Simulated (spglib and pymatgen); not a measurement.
# Sr₂FeIrO₆ in P-1

```cif
data_FeIrO6Sr2
_chemical_formula_sum 'Sr2 Fe1 Ir1 O6'
_space_group_name_H-M_alt 'P-1'
_space_group_IT_number 2
_space_group_name_Hall '-P 1'
_cell_length_a 5.55535
_cell_length_b 5.55811
_cell_length_c 5.56072
_cell_angle_alpha 60.129
_cell_angle_beta 60.496
_cell_angle_gamma 60.288
loop_
_space_group_symop_operation_xyz
  'x, y, z'
  '-x, -y, -z'
loop_
_atom_site_label
_atom_site_type_symbol
_atom_site_symmetry_multiplicity
_atom_site_Wyckoff_symbol
_atom_site_fract_x
_atom_site_fract_y
_atom_site_fract_z
_atom_site_occupancy
Sr1 Sr 2 i 0.24928 0.24980 0.25112 1
Fe1 Fe 1 h 0.50000 0.50000 0.50000 1
Ir1 Ir 1 a 0.00000 0.00000 0.00000 1
O1 O 2 i 0.76294 0.22183 0.27460 1
O2 O 2 i 0.29034 0.75709 0.20654 1
O3 O 2 i 0.21642 0.28022 0.73499 1
```

### Question
Decompose the zone-centre vibrations into irreducible representations and say which are IR or Raman active.

### Answer
Point group -1, 10 atoms in the primitive cell, 30 modes. Γ = 12Ag + 18Au. Acoustic: 3Au. IR active: 15Au. Raman active: 12Ag. Silent: none. (Labels as in phonopy's character tables, standard setting.)

Structure: Materials Project mp-1208946, relaxed with DFT. Worked out with spglib and pymatgen to 0.01 Å.
